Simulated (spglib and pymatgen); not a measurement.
Yb$_{4}$Ga$_{21}$Ni$_{10}$: monoclinic, a = 20.7914 Å, b = 4.0735 Å, c = 15.4609 Å, α = 90.00°, β = 124.03°, γ = 90.00°.

Compute d for (2 -1 0) and (-1 1 1) and their interplanar angle.

d(2 -1 0) = 3.683 Å, d(-1 1 1) = 3.933 Å, angle between normals 153.8°; both lie in the zone [-1 -2 1].

Compute d for (320) and (-2 3 0) and their interplanar angle.

d(320) = 1.920 Å, d(-2 3 0) = 1.341 Å, angle between normals 28.5°; both lie in the zone [001].

Compute d for (122) and (2 -2 3) and their interplanar angle.

d(122) = 1.893 Å, d(2 -2 3) = 1.716 Å, angle between normals 125.8°; both lie in the zone [10 1 -6].

Coordinates from mp-1203792 of the Materials Project (computed, not measured). (spglib and pymatgen; tolerance 0.01 Å.)
